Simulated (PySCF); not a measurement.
Gas-phase reaction: ZrO2 + H2 + 2 Cl = ZrCl2(OH)2

Method: PySCF energies plus ideal-gas RRHO corrections (1 bar). S°(298 K) at PBE0/def2-TZVP differs from the NASA 1993 table for ZrO2 (-6 J/mol/K); whether the harmonic model or the table's entry is off was not settled. † marks an energy on the PBE0/def2-TZVP geometry and frequencies. CCSD(T) freezes the core. Open shells (unrestricted): Cl (multiplicity 2, electronic degeneracy 6); the rest are closed-shell singlets. Spin-orbit splitting is ignored; it lowers the true energy and changes the entropy of Cl. B3LYP is the form with VWN-RPA correlation. Zr: scalar-relativistic def2 core potential, no spin-orbit coupling. ZrCl2(OH)2: computed as isolated molecules; such fragments, hydroxides, amides, oligomers or adducts are transient or little studied in the gas. CCSD(T) isn't extrapolated to the basis-set limit; its ΔH°(298 K) is -1073.5 kJ in def2-SVP and -1087.1 kJ in def2-TZVPP. The harmonic model lacks anharmonicity and excited electronic states, which grow with temperature; levels with a mode under 35 cm⁻¹ are left out. Soft modes under 120 cm⁻¹ make the harmonic entropy rough for ZrCl2(OH)2. Warning, large T1 diagnostic: ZrO2 (CCSD(T)/def2-SVP†).

ΔH° and ΔS° at 298 K: B3LYP/def2-TZVP† -1061 kJ, -343 J/K; BLYP/def2-TZVP† -1009 kJ, -343 J/K; CCSD(T)/def2-SVP† -1074 kJ, -343 J/K.

Problem. With the heat capacities included, give log10 K (1 bar) at 500, 1000, 1200, 2000, 2500 K from B3LYP/def2-TZVP†, BLYP/def2-TZVP†, CCSD(T)/def2-SVP†.

Solution. 
```
T (K)  B3LYP/def2-TZVP†  BLYP/def2-TZVP†  CCSD(T)/def2-SVP†
-----  ----------------  ---------------  -----------------
500                93.0             87.6               94.3
1000               37.8             35.1               38.4
1200               28.6             26.4               29.2
2000               10.4              9.1               10.8
2500                5.0              4.0                5.3
```
